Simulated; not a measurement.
Input and output of a self-consistent single point for Sc₂ZnSe₄ (P1, 7 atoms in the cell) (unnamed code).

Level of theory: PBE (plane waves, PAW; the unnamed code).

```yaml
crystal:
  lattice:
    - [-3.01725, 3.01725, 5.59958]
    - [3.01725, -3.01725, 5.59958]
    - [3.01725, 3.01725, -5.59958]
  atoms:
    - { symbol: Sc, position: [0.48745, 0.48208, 0.98802] }
    - { symbol: Sc, position: [0.25590, 0.75350, 0.49129] }
    - { symbol: Zn, position: [0.00619, 0.00032, 0.99035] }
    - { symbol: Se, position: [0.38104, 0.89407, 0.02427] }
    - { symbol: Se, position: [0.87886, 0.38012, 0.99987] }
    - { symbol: Se, position: [0.13393, 0.12164, 0.51964] }
    - { symbol: Se, position: [0.60663, 0.61827, 0.48656] }
```

Reference input (self-consistent single point, DFT, PBE, plane waves, default PAW files): basis.ecutwfc = 420 eV; kpoints.mp_grid.grid = 3 3 4; hamiltonian.xc = pbe; hamiltonian.pseudopotentials = {kind: paw} (the program's default PAW files); scf.occupations.method = cold; scf.occupations.width = 0.272 eV. This run's input differs from it in these lines:

Input for the unnamed code:
```diff
@@ -14,3 +14,3 @@
 basis:
-  ecutwfc: 420.0 eV
+  ecutwfc: 335.0 eV
 kpoints:
```

Output, abridged:

```
SCF iter   1: F=—  HF=-29474.814778 eV  |F-HF|=—  |Δ(HF+E_count)|=         —  Δρ=1.79e-3  dr2=5.31e-3  ethr=1.77e-3  ⟨swp⟩=5.6  Hψ=3878  notcnv=0
all-band conjugate gradients solve this SCF's bands
preconditioner: auto → Resta (q_TF=auto, 2.415 Å⁻¹)
SCF iter   2: F=—  HF=-29474.814311 eV  |F-HF|=—  |Δ(HF+E_count)|=   4.67e-4  S|Δr|=   1.08e-6  Δρ=1.02e-3  dr2=1.64e-3  ethr=5.42e-6  ⟨swp⟩=2.1  Hψ=1568  notcnv=0
   [... lines left out ...]
SCF iter   6: F=—  HF=-29474.814993 eV  |F-HF|=—  |Δ(HF+E_count)|=   7.48e-6  S|Δr|=   5.16e-8  Δρ=3.01e-5  dr2=3.12e-6  ethr=1.55e-8  ⟨swp⟩=2.0  Hψ=1395  notcnv=0
SCF iter   7: F=—  HF=-29474.814995 eV  |F-HF|=—  |Δ(HF+E_count)|=   1.52e-6  S|Δr|=   3.62e-8  Δρ=1.23e-5  dr2=4.45e-7  ethr=3.19e-9  ⟨swp⟩=2.0  Hψ=1395  notcnv=0
SCF iter   8: F=-29474.814995 eV  HF=-29474.814995 eV  |F-HF|=2.59e-8  |Δ(HF+E_count)|=   5.41e-7  S|Δr|=   2.30e-8  Δρ=5.33e-6  dr2=9.44e-8  ethr=1.02e-10  ⟨swp⟩=8.2  Hψ=4658  notcnv=0
SCF 1 converged in 8 iterations: F = -29474.814995 eV  dr2 = 9.44e-8
Stability not checked (fill_not_monotonic)
Free energy (F): -29474.814995 eV
F+E_penalty+E_count: -29474.814999 eV  (lagrangian_ev)
Internal energy: -29474.814995 eV  (E = F + TS)
E sigma→0 (E₀):  -29474.814995 eV
Entropy (-TS):   0.000000 eV (0.000 meV/atom)
Fermi energy:    5.892392 eV
--- Forces (eV/Å), atoms counted from 1 ---
  atom   1  Sc     0.72022346     0.31246652     1.30188362
  atom   2  Sc     0.53615028     0.33877093    -1.72302222
  atom   3  Zn     0.10189261    -0.15180332    -0.05375677
   [... lines left out ...]
  atom   7  Se    -0.32445839     1.42602122     0.69058699
--- Stress (GPa, compression-positive) ---
        1.477396      -0.802929       0.518388
       -0.802929       1.303261       1.281506
        0.518388       1.281506       1.598783
  P = ⅓ Tr σ = 1.4598 GPa (14.598 kbar)
  The stress holds the Pulay correction. Without it, at fixed plane waves, as pw.x and ABINIT print it: P = 1.1242 GPa
```

The run converged in 8 iterations. Against the reference run the free energy rises by 4.3 meV/atom, the pressure hardly changes (1.45 to 1.46 GPa), the largest force hardly changes (1.837 to 1.836 eV/Å) and the gap on the mesh moves little (1.890 to 1.891 eV).

The starting cell was generated: these elements placed on a structure prototype, without a prior relaxation; it need not be a known phase or ordering of this composition. Its atoms were displaced at random. Forces in this geometry exceed 1 eV/Å. The unnamed code's pressure includes its estimate of the finite-basis (Pulay) stress. The cutoff lies below the one recommended for these files.
